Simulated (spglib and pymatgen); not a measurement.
## Zn(InS2)2 in Fd-3m

Space group Fd-3m, origin choice 1 (No. 227); a = b = c = 10.7523 Å, α = β = γ = 90.00°

| atom | site | symmetry | x | y | z |
|---|---|---|---|---|---|
| Zn | 8a | -43m | 0.0000 | 0.0000 | 0.0000 |
| In | 16d | .-3m | 0.6250 | 0.6250 | 0.6250 |
| S | 32e | .3m | 0.3794 | 0.3794 | 0.3794 |

Q: What layers does a cut along (001) meet, and what is the surface unit cell?

A: Surface mesh 7.603 Å × 7.603 Å, angle 90.0°, area 57.81 Å². The stacking repeats (up to a lateral shift) every 5.376 Å. Layers (atoms within 0.1 Å grouped), per mesh:

| layer | height (Å) | atoms | gap to next (Å) |
|---|---|---|---|
| 1 | 0.05 | S4 In2 | 1.34 |
| 2 | 1.39 | Zn | 1.34 |
| 3 | 2.74 | S4 In2 | 1.34 |
| 4 | 4.08 | Zn | 1.34 |

Coordinates from mp-22052 of the Materials Project (computed, not measured). (spglib and pymatgen; tolerance 0.01 Å.)
